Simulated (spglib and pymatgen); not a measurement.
# CsAsO3: a form to analyse

```cif
data_As4Cs4O12
_chemical_formula_sum 'Cs4 As4 O12'
_space_group_name_H-M_alt 'Pbcm'
_space_group_IT_number 57
_space_group_name_Hall '-P 2c 2b'
_cell_length_a 6.05643
_cell_length_b 11.77974
_cell_length_c 5.33192
_cell_angle_alpha 90.000
_cell_angle_beta 90.000
_cell_angle_gamma 90.000
loop_
_atom_site_label
_atom_site_type_symbol
_atom_site_symmetry_multiplicity
_atom_site_Wyckoff_symbol
_atom_site_fract_x
_atom_site_fract_y
_atom_site_fract_z
_atom_site_occupancy
Cs1 Cs 4 d 0.04434 0.89116 0.25000 1
As1 As 4 d 0.47691 0.16231 0.25000 1
O1 O 4 d 0.20503 0.15265 0.25000 1
O2 O 4 d 0.64829 0.05383 0.25000 1
O3 O 4 c 0.57330 0.25000 0.00000 1
```

**Question.** With the formal charges Cs +1, As +5, O -2, give the electrostatic site potentials and the Ewald energy per formula unit.

**Answer.** Ewald energy -219.07 eV per CsAsO3 (-21138 kJ/mol). Potentials: Cs (4d) -10.95 V, As (4d) -51.80 V, O (4d at 0.205, 0.153, 0.250) 25.93 V, O (4d at 0.648, 0.054, 0.250) 25.34 V, O (4c) 32.81 V (zero of potential: the cell average). This is the point-charge term alone, without repulsion, polarisation or covalency.

The structure is the DFT-relaxed one (GGA, GGA+U or r2SCAN) of Materials Project entry mp-776093. (spglib and pymatgen; tolerance 0.01 Å.)
